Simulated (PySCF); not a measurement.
Gas-phase reaction: MoOF4 + O2 ⇌ MoO3 + 2 F2

Energies from PySCF (xtb for GFN2), thermal terms from the rigid-rotor harmonic-oscillator model, ideal gas at 1 bar. S°(298 K) at PBE0/def2-TZVP differs from the NASA 1993 table for MoO3 (+7 J/mol/K); whether the harmonic model or the table's entry is off was not settled. † marks an energy on the PBE0/def2-TZVP geometry and frequencies; other levels use their own. CCSD(T) freezes the core. Open shells (unrestricted): O2 (multiplicity 3); the rest are closed-shell singlets. GFN2 has no spin-polarisation term. B3LYP is the form with VWN-RPA correlation. Mo: scalar-relativistic def2 core potential, no spin-orbit coupling. CCSD(T) isn't extrapolated to the basis-set limit; its ΔH°(298 K) is 978.8 kJ in def2-SVP and 967.2 kJ in def2-TZVPP. The harmonic model lacks anharmonicity and excited electronic states, which grow with temperature; levels with a mode under 35 cm⁻¹ are left out. Strong static correlation: MoO3. Soft modes under 120 cm⁻¹ make the harmonic entropy rough for MoOF4. Warning, large T1 diagnostic: MoO3, MoOF4 (CCSD(T)/def2-SVP†, CCSD(T)/def2-TZVPP†).

```json
[
 {"level": "B3LYP/def2-TZVP†", "ΔE electronic, kJ": "1010", "ΔH°(298 K), kJ": "1004", "ΔS°(298 K), J/K": "147", "ΔG°(800 K), kJ": "890"},
 {"level": "BLYP/def2-TZVP†", "ΔE electronic, kJ": "966", "ΔH°(298 K), kJ": "961", "ΔS°(298 K), J/K": "147", "ΔG°(800 K), kJ": "846"},
 {"level": "CCSD(T)/def2-SVP†", "ΔE electronic, kJ": "984", "ΔH°(298 K), kJ": "979", "ΔS°(298 K), J/K": "147", "ΔG°(800 K), kJ": "864"},
 {"level": "CCSD(T)/def2-TZVPP†", "ΔE electronic, kJ": "973", "ΔH°(298 K), kJ": "967", "ΔS°(298 K), J/K": "147", "ΔG°(800 K), kJ": "853"},
 {"level": "GFN2-xTB", "ΔE electronic, kJ": "921", "ΔH°(298 K), kJ": "912", "ΔS°(298 K), J/K": "154", "ΔG°(800 K), kJ": "792"},
 {"level": "PBE/def2-SVP", "ΔE electronic, kJ": "1032", "ΔH°(298 K), kJ": "1025", "ΔS°(298 K), J/K": "146", "ΔG°(800 K), kJ": "912"},
 {"level": "PBE/def2-TZVP†", "ΔE electronic, kJ": "977", "ΔH°(298 K), kJ": "972", "ΔS°(298 K), J/K": "147", "ΔG°(800 K), kJ": "857"},
 {"level": "PBE0/def2-TZVP", "ΔE electronic, kJ": "1024", "ΔH°(298 K), kJ": "1018", "ΔS°(298 K), J/K": "147", "ΔG°(800 K), kJ": "904"}
]
```
ΔH° is lowest at GFN2-xTB and highest at PBE/def2-SVP. No reference value is set beside these.
